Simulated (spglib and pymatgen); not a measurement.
Ti3Os: one structure

Space group Fm-3m (No. 225); a = 6.318 Å, b = 6.318 Å, c = 6.318 Å, α = 90.00°, β = 90.00°, γ = 90.00°

| atom | site | symmetry | x | y | z |
|---|---|---|---|---|---|
| Ti | 8c | -43m | 0.2500 | 0.2500 | 0.2500 |
| Ti | 4b | m-3m | 0.5000 | 0.5000 | 0.5000 |
| Os | 4a | m-3m | 0.0000 | 0.0000 | 0.0000 |

**Question.** List the spots of the zero-order Laue zone for the beam along [110].

**Answer.** one of each Friedel pair, out to 0.78 1/Å (kinematic intensities, thin crystal, no double diffraction; above 0.5 % of the strongest):

```tsv
hkl	g (1/Å)	d (Å)	I (%)
1 -1 1	0.274	3.648	5.6
1 -1 -1	0.274	3.648	5.6
002	0.317	3.159	5.4
2 -2 0	0.448	2.234	100
1 -1 3	0.525	1.905	3.5
1 -1 -3	0.525	1.905	3.5
2 -2 2	0.548	1.824	3.3
2 -2 -2	0.548	1.824	3.3
004	0.633	1.579	51
3 -3 1	0.690	1.449	2.3
3 -3 -1	0.690	1.449	2.3
2 -2 4	0.775	1.290	33
2 -2 -4	0.775	1.290	33
```

Structure: Materials Project mp-865899, relaxed with DFT. (spglib and pymatgen; tolerance 0.01 Å.)
